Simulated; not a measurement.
A set of cells, compared by their volume per atom.

Cell A: Rb3Bi (P6₃/mmc), 8 atoms in the cell; this is a cell whose start was taken from, or built on, an entry of a structure database, and that this text hasn't matched to a measured one, k-point mesh 12×12×4 on the run's own vectors.
```
BiRb3
1.0
    6.54013     0.00000     0.00000
   -3.27006     5.66392     0.00000
    0.00000     0.00000    11.60272
Rb Bi
6 2
Cartesian
  0.00000   3.77594  10.67287
  3.27006   1.88797   0.92985
  3.27006   1.88797   4.87151
  0.00000   3.77594   6.73121
  0.00000   0.00000   2.90068
  0.00000   0.00000   8.70204
  3.27006   1.88797   8.70204
  0.00000   3.77594   2.90068
```

Cell B: Rb3Bi (Fm-3m), 4 atoms in the cell; this is a cell whose start was taken from, or built on, an entry of a structure database, and that this text hasn't matched to a measured one, k-point mesh 10×10×10 on the run's own vectors.
```
CELL_PARAMETERS angstrom
      0.00000     4.57125     4.57125
      4.57125     0.00000     4.57125
      4.57125     4.57125     0.00000
ATOMIC_POSITIONS crystal
  Rb 0.75000 0.75000 0.75000
  Rb 0.25000 0.25000 0.25000
  Rb 0.50000 0.50000 0.50000
  Bi 0.00000 0.00000 0.00000
```

Computed with an electronic-structure code (plane waves, PAW), the program's default PAW set. Each column's cells are at rest at that level. The structures are the rest points that the relaxations reached, not proven lowest. The meshes named are those of the closing points.

Values (Å³):

```tsv
cell	PBE
A	53.72
B	47.76
```

With PBE the value of A exceeds that of B by 5.96 Å³.

The program is a code for electronic structure.
